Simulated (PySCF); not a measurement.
Input file for PySCF: R-MP2/6-31G* on C3H8O (SMILES CCOC).

```python
from pyscf import gto, scf, dft, mp
from pyscf.data.elements import chemcore

mol = gto.M(
    atom='''
    C    -1.43259735    0.00817503    0.32466857
    C    -0.37354104   -0.68753648   -0.51893932
    O     0.65888464    0.17636694   -0.96618097
    C     1.56629981    0.56448491    0.04183798
    H    -2.24084255   -0.68888162    0.55661692
    H    -1.02823493    0.37141203    1.27051761
    H    -1.85392475    0.85567102   -0.21837125
    H    -0.82560064   -1.08967302   -1.42700225
    H     0.06363248   -1.52938768    0.03682306
    H     1.99752610   -0.31020977    0.54702794
    H     2.36618197    1.12113337   -0.44447762
    H     1.10221625    1.20844526    0.79747933
    ''',
    basis='6-31g*',
    cart=True,
    charge=0, spin=0, verbose=3, max_memory=1800)
mf = scf.RHF(mol)
mf.conv_tol = 1e-8
mf.max_cycle = 100
mf.kernel()
if not mf.converged:
    mf = mf.newton().run(mf.mo_coeff, mf.mo_occ)
pt = mp.MP2(mf, frozen=chemcore(mol)).run()
```

Output:

```
converged SCF energy = -193.101240345137
E(RMP2) = -193.672186383331  E_corr = -0.570946038193872
E(SCS-RMP2) = -193.666799386505  E_corr = -0.565559041368068
```

The run converged.

Cost: about 1.3 core-seconds (a rough figure).
